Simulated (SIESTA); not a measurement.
SIESTA 5.4.2, DFT, PBE, numerical atomic orbitals DZP, PseudoDojo PBE standard norm-conserving (rewritten from UPF to PSML): BaF2, atoms displaced (from the phase in space group 225, mp-1029), 3 atoms. Basis and mesh were picked for this test and aren't claimed converged.

```json
{
  "cell": "4.40, 4.40, 4.40 Å; 60, 60, 60°",
  "distance_to_the_nearest_atom": "2.63 to 2.65 Å",
  "task": "scf",
  "k mesh": "6×6×6",
  "PAO.BasisSize": "DZP",
  "PAO.EnergyShift": "0.01 Ry",
  "MeshCutoff": "300 Ry",
  "ElectronicTemperature": "300 K",
  "MaxSCFIterations": "200",
  "SCF.DM.Tolerance": "0.0001",
  "Diag.ParallelOverK": "true",
  "SolutionMethod": "diagon (default)",
  "Diag.Algorithm": "Divide-and-Conquer (default)",
  "SCF.H.Tolerance": "0.001 eV (default)",
  "k-points": "132",
  "basis_orbitals": "35",
  "electrons": "24",
  "real_space_mesh": "40×40×40"
}
```

Settings of this run: SCF.Mixer.Method = linear, SCF.Mixer.Weight = 0.25, SCF.Mixer.History = 6, SCF.Mixer.Restart = 0, SCF.Mix.First = true, SCF.Mix = Hamiltonian; 2 ranks.

```tsv
iteration	FreeEng (eV)	dDmax	dHmax (eV)
1	-2105.714283	1.133203	6.787675
2	-2106.889375	0.268859	2.751927
3	-2107.083390	0.123452	1.106234
4	-2107.115074	0.047173	0.504526
5	-2107.121816	0.016464	0.298815
6	-2107.123975	0.005896	0.195172
7	-2107.124884	0.004134	0.128317
8	-2107.125308	0.002886	0.092814
9	-2107.125513	0.002012	0.068079
10	-2107.125613	0.001402	0.050252
11	-2107.125662	0.000978	0.037217
12	-2107.125687	0.000682	0.027617
13	-2107.125699	0.000477	0.020518
14	-2107.125705	0.000341	0.015258
15	-2107.125708	0.000251	0.011354
16	-2107.125709	0.000185	0.008455
17	-2107.125710	0.000136	0.006299
18	-2107.125711	0.000100	0.004696
19	-2107.125711	0.000074	0.003502
20	-2107.125711	0.000055	0.002613
21	-2107.125711	0.000041	0.001950
22	-2107.125711	0.000030	0.001456
23	-2107.125711	0.000022	0.001088
24	-2107.125711	0.000017	0.000813
```

It converged after 24 SCF iterations.

Task: Which change of one setting makes this cycle converge in far fewer steps?

Result: This is not unique; one that fits is SCF.Mixer.Method = Broyden (9 SCF iterations), all else kept. With more settings changed, the fewest of all runs of this system: SCF.Mixer.Method = Pulay, SCF.Mixer.Weight = 0.8, SCF.Mixer.Variant = stable (default) (7). The first change moves the result by: energy equal as printed, forces (largest component) 0.024 meV/Å, pressure 0.0027 GPa. Counts are of single runs.
